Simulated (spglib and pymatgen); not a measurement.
```cif
data_Ca4Li4Si8
_chemical_formula_sum 'Li4 Ca4 Si8'
_space_group_name_H-M_alt 'Pnma'
_space_group_IT_number 62
_space_group_name_Hall '-P 2ac 2n'
_cell_length_a 7.95137
_cell_length_b 3.79958
_cell_length_c 10.65170
_cell_angle_alpha 90.000
_cell_angle_beta 90.000
_cell_angle_gamma 90.000
loop_
_space_group_symop_operation_xyz
  'x, y, z'
  '-x, -y, -z'
  '-x+1/2, -y, z+1/2'
  'x+1/2, y, -z+1/2'
  'x+1/2, -y+1/2, -z+1/2'
  '-x+1/2, y+1/2, z+1/2'
  '-x, y+1/2, -z'
  'x, -y+1/2, z'
loop_
_atom_site_label
_atom_site_type_symbol
_atom_site_symmetry_multiplicity
_atom_site_Wyckoff_symbol
_atom_site_fract_x
_atom_site_fract_y
_atom_site_fract_z
_atom_site_occupancy
Li1 Li 4 c 0.99997 0.25000 0.38745 1
Ca1 Ca 4 c 0.13298 0.25000 0.86470 1
Si1 Si 4 c 0.22969 0.25000 0.56937 1
Si2 Si 4 c 0.16936 0.25000 0.17400 1
```

### Question
List the strongest reflections for Cu Kα radiation (λ = 1.54184 Å).

### Answer
Simulated powder pattern, Cu Kα, λ = 1.54184 Å (kinematic, ideal powder, no thermal factors, no anomalous dispersion; the 30 strongest lines at most, above 1 %, up to 2θ = 90°):

```json
[
 {"2θ (°)": "13.90", "d (Å)": "6.372", "I/Imax (%)": "51", "hkl": "(101)"},
 {"2θ (°)": "20.07", "d (Å)": "4.425", "I/Imax (%)": "10", "hkl": "(102)"},
 {"2θ (°)": "22.36", "d (Å)": "3.976", "I/Imax (%)": "47", "hkl": "(200)"},
 {"2θ (°)": "24.88", "d (Å)": "3.579", "I/Imax (%)": "8.5", "hkl": "(011)"},
 {"2θ (°)": "27.51", "d (Å)": "3.242", "I/Imax (%)": "38", "hkl": "(103)"},
 {"2θ (°)": "31.02", "d (Å)": "2.883", "I/Imax (%)": "15", "hkl": "(112)"},
 {"2θ (°)": "32.60", "d (Å)": "2.747", "I/Imax (%)": "100", "hkl": "(210)"},
 {"2θ (°)": "33.66", "d (Å)": "2.663", "I/Imax (%)": "31", "hkl": "(004)"},
 {"2θ (°)": "33.85", "d (Å)": "2.648", "I/Imax (%)": "19", "hkl": "(203)"},
 {"2θ (°)": "34.58", "d (Å)": "2.594", "I/Imax (%)": "40", "hkl": "(013)"},
 {"2θ (°)": "34.88", "d (Å)": "2.572", "I/Imax (%)": "14", "hkl": "(301)"},
 {"2θ (°)": "36.43", "d (Å)": "2.466", "I/Imax (%)": "91", "hkl": "(113)"},
 {"2θ (°)": "37.92", "d (Å)": "2.373", "I/Imax (%)": "26", "hkl": "(302)"},
 {"2θ (°)": "41.57", "d (Å)": "2.173", "I/Imax (%)": "23", "hkl": "(213)"},
 {"2θ (°)": "42.44", "d (Å)": "2.130", "I/Imax (%)": "27", "hkl": "(311)"},
 {"2θ (°)": "42.57", "d (Å)": "2.124", "I/Imax (%)": "32", "hkl": "(303)"},
 {"2θ (°)": "47.56", "d (Å)": "1.912", "I/Imax (%)": "29", "hkl": "(214)"},
 {"2θ (°)": "47.88", "d (Å)": "1.900", "I/Imax (%)": "32", "hkl": "(020)"},
 {"2θ (°)": "51.91", "d (Å)": "1.761", "I/Imax (%)": "11", "hkl": "(410)"},
 {"2θ (°)": "52.84", "d (Å)": "1.733", "I/Imax (%)": "11", "hkl": "(106)"},
 {"2θ (°)": "56.11", "d (Å)": "1.639", "I/Imax (%)": "8.7", "hkl": "(123)"},
 {"2θ (°)": "58.55", "d (Å)": "1.576", "I/Imax (%)": "8.0", "hkl": "(116)"},
 {"2θ (°)": "59.80", "d (Å)": "1.547", "I/Imax (%)": "10", "hkl": "(024)"},
 {"2θ (°)": "62.64", "d (Å)": "1.483", "I/Imax (%)": "11", "hkl": "(322)"},
 {"2θ (°)": "64.08", "d (Å)": "1.453", "I/Imax (%)": "14", "hkl": "(511)"},
 {"2θ (°)": "65.97", "d (Å)": "1.416", "I/Imax (%)": "16", "hkl": "(323)"},
 {"2θ (°)": "67.32", "d (Å)": "1.391", "I/Imax (%)": "16", "hkl": "(117)"},
 {"2θ (°)": "69.21", "d (Å)": "1.357", "I/Imax (%)": "8.8", "hkl": "(415)"},
 {"2θ (°)": "69.31", "d (Å)": "1.356", "I/Imax (%)": "7.9", "hkl": "(513)"},
 {"2θ (°)": "81.61", "d (Å)": "1.180", "I/Imax (%)": "7.7", "hkl": "(133)"}
]
```

Coordinates from mp-13916 of the Materials Project (computed, not measured). Worked out with spglib and pymatgen to 0.01 Å.
